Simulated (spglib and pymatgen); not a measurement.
# NaFe₂(MoO₄)₃: a form to analyse

Consider the following.

```xyz
36
Lattice="7.0653 0.0000 0.0000 1.1193 6.9778 0.0000 1.1807 1.7983 11.1497" Properties=species:S:1:pos:R:3 pbc="T T T"
Na     1.6889     3.1634     1.9445
Na     7.6764     5.6128     9.2052
Fe     6.5400     2.0969     5.6808
Fe     2.8253     6.6793     5.4689
Fe     6.4602     5.6396     1.2900
Fe     2.9052     3.1366     9.8597
Mo     2.9123     3.0442     6.0989
Mo     6.4531     5.7319     5.0508
Mo     3.8451     6.4420     9.0469
Mo     5.5202     2.3341     2.1028
Mo     2.8877     6.5477     1.6379
Mo     6.4777     2.2285     9.5118
O      2.6275     4.5926     5.2638
O      6.7378     4.1836     5.8859
O      7.7403     6.9427     5.5191
O      1.6250     1.8334     5.6306
O      4.8907     6.3957     5.5191
O      4.4746     2.3805     5.6306
O      7.7878     7.6226    10.4005
O      1.5775     1.1536     0.7493
O      5.4704     5.9591     8.6054
O      3.8949     2.8170     2.5444
O      2.9185     3.3107     7.8940
O      6.4468     5.4654     3.2557
O      2.8101     6.5472     7.6008
O      6.5552     2.2289     3.5490
O      4.9325     3.0349     9.9433
O      4.4329     5.7412     1.2064
O      6.3100     3.6217     1.0481
O      3.0553     5.1545    10.1016
O      6.4230     1.8249     7.8015
O      2.9423     6.9513     3.3483
O      3.8944     8.0911     9.8441
O      5.4710     0.6851     1.3056
O      1.4624     5.4388     1.4037
O      7.9029     3.3373     9.7460
```

Problem. Reduce this cell to its standard setting and name the space group.

Solution. Triclinic, point group -1, Pearson symbol aP36; the primitive cell holds 36 atoms. Sites, in one of the equivalent choices of origin:

Space group P-1 (No. 2); a = 7.0653 Å, b = 7.0670 Å, c = 11.3554 Å, α = 80.05°, β = 84.03°, γ = 80.89°

```csv
atom,site,symmetry,x,y,z
Na,2i,1,0.1452,0.4084,0.1744
Fe,2i,1,0.8137,0.1692,0.5095
Fe,2i,1,0.2283,0.2216,0.8843
Mo,2i,1,0.2740,0.2953,0.5470
Mo,2i,1,0.7045,0.2859,0.1886
Mo,2i,1,0.2415,0.9005,0.1469
O,2i,1,0.2080,0.5365,0.4721
O,2i,1,0.1246,0.1326,0.5050
O,2i,1,0.5155,0.2110,0.5050
O,2i,1,0.1886,0.1480,0.0672
O,2i,1,0.4585,0.3449,0.2282
O,2i,1,0.2485,0.2920,0.7080
O,2i,1,0.8370,0.2374,0.3183
O,2i,1,0.4834,0.7949,0.1082
O,2i,1,0.7990,0.4948,0.0940
O,2i,1,0.2207,0.9188,0.3003
O,2i,1,0.7440,0.0680,0.1171
O,2i,1,0.0676,0.7470,0.1259
```

Structure: Materials Project mp-555752, relaxed with DFT. Worked out with spglib and pymatgen to 0.01 Å.
